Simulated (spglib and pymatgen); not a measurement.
An unreduced description of a crystal follows.

```
CELL_PARAMETERS angstrom
      0.00000     0.00000     3.37890
      3.40642    -5.90008     0.00000
      6.81283     0.00000     0.00000
ATOMIC_POSITIONS crystal
  Ga 0.98297 0.99942 0.23375
  Ga 0.98297 0.26000 0.71259
  Ga 0.98297 0.73884 0.97317
  Hf 0.48297 0.40223 0.97317
  Hf 0.48297 0.99942 0.57036
  Hf 0.48297 0.59661 0.37598
  Ni 0.98297 0.66609 0.63984
  Ni 0.48297 0.99942 0.97317
  Ni 0.98297 0.33275 0.30650
```

### Question
Find the space group, the conventional cell and the occupied Wyckoff positions.

### Answer
Hexagonal, point group -6m2, Pearson symbol hP9; the primitive cell holds 9 atoms. Sites, in one of the equivalent choices of origin:

Space group P-62m (No. 189); a = b = 6.813 Å, c = 3.379 Å, α = β = 90.00°, γ = 120.00°

| atom | site | symmetry | x | y | z |
|---|---|---|---|---|---|
| Hf | 3g | m2m | 0.4028 | 0.4028 | 0.5000 |
| Ga | 3f | m2m | 0.0000 | 0.2606 | 0.0000 |
| Ni | 2c | -6.. | 0.3333 | 0.6667 | 0.0000 |
| Ni | 1b | -62m | 0.0000 | 0.0000 | 0.5000 |

Structure: Materials Project mp-1079860, relaxed with DFT. Analysis: spglib and pymatgen, 0.01 Å.
